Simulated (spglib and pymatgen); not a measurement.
# H4IN in P4/nmm

Space group P4/nmm, origin choice 1 (No. 129); a = b = 6.149 Å, c = 4.414 Å, α = β = γ = 90.00°

```csv
atom,site,symmetry,x,y,z
H,8i,.m.,0.0000,0.1376,0.1347
I,2c,4mm,0.0000,0.5000,0.4515
N,2a,-4m2,0.0000,0.0000,0.0000
```

In the conventional cell, repeated periodically, the I atom at (0.0000, 0.5000, 0.4515) of the first cell is replaced by Sc; no atom relaxes.

Task: Which space group has the crystal after this change?

Result: Tetragonal, point group 4mm (order 8, from 16), Pearson symbol tP12. (No energy is implied.) Sites in one of the equivalent settings:

Space group P4mm (No. 99); a = b = 6.1494 Å, c = 4.4137 Å, α = β = γ = 90.00°

```csv
atom,site,symmetry,x,y,z
H,4e,.m.,0.0000,0.3624,0.1347
H,4f,.m.,0.1376,0.5000,0.8653
Sc,1a,4mm,0.0000,0.0000,0.4515
I,1b,4mm,0.5000,0.5000,0.5485
N,2c,2mm.,0.0000,0.5000,0.0000
```

Structure: Materials Project mp-643062, relaxed with DFT. By spglib and pymatgen, symprec 0.01 Å.
